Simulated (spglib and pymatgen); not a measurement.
Data:

```cif
data_SiTbZn
_chemical_formula_sum 'Tb1 Zn1 Si1'
_space_group_name_H-M_alt 'P 1'
_space_group_IT_number 1
_cell_length_a 4.08570
_cell_length_b 4.08570
_cell_length_c 4.07738
_cell_angle_alpha 90.000
_cell_angle_beta 90.000
_cell_angle_gamma 120.000
loop_
_space_group_symop_operation_xyz
  'x, y, z'
loop_
_atom_site_label
_atom_site_type_symbol
_atom_site_fract_x
_atom_site_fract_y
_atom_site_fract_z
_atom_site_occupancy
Tb1 Tb 0.66667 0.33333 0.00000 1
Zn1 Zn 0.00000 0.00000 0.50000 1
Si1 Si 0.33333 0.66667 0.50000 1
```

Q: Find the space group, the conventional cell and the occupied Wyckoff positions.

A: Hexagonal, point group -6m2, Pearson symbol hP3; the primitive cell holds 3 atoms. Sites, in one of the equivalent choices of origin:

Space group P-6m2 (No. 187); a = b = 4.086 Å, c = 4.077 Å, α = β = 90.00°, γ = 120.00°

```json
[
 {"atom": "Tb", "site": "1e", "symmetry": "-6m2", "x": "0.6667", "y": "0.3333", "z": "0.0000"},
 {"atom": "Zn", "site": "1b", "symmetry": "-6m2", "x": "0.0000", "y": "0.0000", "z": "0.5000"},
 {"atom": "Si", "site": "1d", "symmetry": "-6m2", "x": "0.3333", "y": "0.6667", "z": "0.5000"}
]
```

Structure: Materials Project mp-1217402, relaxed with DFT. By spglib and pymatgen, symprec 0.01 Å.
